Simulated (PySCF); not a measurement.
CH₃Cl₂FSi, SMILES Cl[Si](Cl)(F)C, PBE0/def2-SVP optimised geometry.

```
8

C      1.11    -0.44     0.00
Si    -0.74    -0.44     0.00
F     -1.30    -1.16     1.33
Cl    -1.49    -1.45    -1.61
Cl    -1.49     1.47     0.00
H      1.49     0.10     0.88
H      1.49     0.06    -0.90
H      1.49    -1.47     0.02
```

Density from PBE0/def2-TZVP run with PySCF at that geometry.

Minimum of the electron density along straight lines between bonded atoms, close to the bond critical point (lines longer than 1.1 times the sum of covalent radii, or with two minima, are not listed):

```json
[
 {"bond": "C1–Si2", "length / Å": "1.842", "ρ at the minimum / e bohr⁻³": "0.133", "∇²ρ there / e bohr⁻⁵": "___", "position (fraction from the first atom)": "0.61"},
 {"bond": "Si2–F3", "length / Å": "1.613", "ρ at the minimum / e bohr⁻³": "0.136", "∇²ρ there / e bohr⁻⁵": "___", "position (fraction from the first atom)": "0.42"},
 {"bond": "Si2–Cl4", "length / Å": "2.047", "ρ at the minimum / e bohr⁻³": "0.103", "∇²ρ there / e bohr⁻⁵": "0.23", "position (fraction from the first atom)": "0.36"},
 {"bond": "Si2–Cl5", "length / Å": "2.047", "ρ at the minimum / e bohr⁻³": "0.103", "∇²ρ there / e bohr⁻⁵": "0.23", "position (fraction from the first atom)": "0.36"},
 {"bond": "C1–H6", "length / Å": "1.100", "ρ at the minimum / e bohr⁻³": "0.267", "∇²ρ there / e bohr⁻⁵": "-0.88", "position (fraction from the first atom)": "0.64"},
 {"bond": "C1–H7", "length / Å": "1.100", "ρ at the minimum / e bohr⁻³": "0.267", "∇²ρ there / e bohr⁻⁵": "-0.88", "position (fraction from the first atom)": "0.64"},
 {"bond": "C1–H8", "length / Å": "1.100", "ρ at the minimum / e bohr⁻³": "0.267", "∇²ρ there / e bohr⁻⁵": "-0.88", "position (fraction from the first atom)": "0.64"}
]
```

Task: Fill in the missing entries.

Result: 
- C1–Si2, ∇²ρ there / e bohr⁻⁵: 0.17
- Si2–F3, ∇²ρ there / e bohr⁻⁵: 0.93
